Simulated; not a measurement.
Input (PBE0/def2-SVP):

Input for the program:
```yaml
crystal:
  periodic: [false, false, false]
  atoms:
    - {symbol: Al, position_ang: [-0.00000000, -0.00000000, -0.68384703]}
    - {symbol: F, position_ang: [0.00000000, 0.00000000, 0.98777904]}
basis:
  gaussian:
    orbitals: def2-SVP
hamiltonian:
  xc: {name: PBE0}
```

Output:

```
Functional definition: PBE0
integrals: 0.00 GiB planned
286 factors; integrals over basis functions are off by at most 7.3e-4 eV
mean field: 0.07 GiB planned
mean field evaluation 1: about -9302.9586 eV, gradient 3.6e1 eV
mean field evaluation 2: about -9294.2513 eV, gradient 8.1e1 eV
mean field evaluation 4: about -9305.1689 eV, gradient 3.8e-1 eV
mean field evaluation 8: about -9305.1680 eV, gradient 1.3e-3 eV
mean field -9305.16800878 eV, -341.9586170533 hartree, gradient 6.1e-6 eV, S^2 0.000000; 0 other end points of the search recorded, 0 dependent functions left out
reference -9305.16803105 eV, -341.9586178715 hartree; 11, 11 occupied and 21, 21 virtual orbitals, 286 factors
Total energy: -9305.16803105 eV, -341.9586178715 hartree
```
